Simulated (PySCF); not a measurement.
NaH, SMILES [NaH]. Atoms are numbered in the order given.

```xyz
2

Na     0.0000     0.0000    -0.1569
H      0.0000     0.0000     1.7264
```

The structure is a stationary point at PBE0-D3(BJ)/def2-TZVPD.

Method: CAM-B3LYP/def2-TZVPD run with PySCF.

ESP charges are fitted to the potential on shells at 1.4 to 2.0 van der Waals radii. Atomic charges (e):

```
atom    IAO  ESP fit  meta-Löwdin
----  -----  -------  -----------
Na1    0.47     0.59         0.42
H2    -0.47    -0.59        -0.42
```
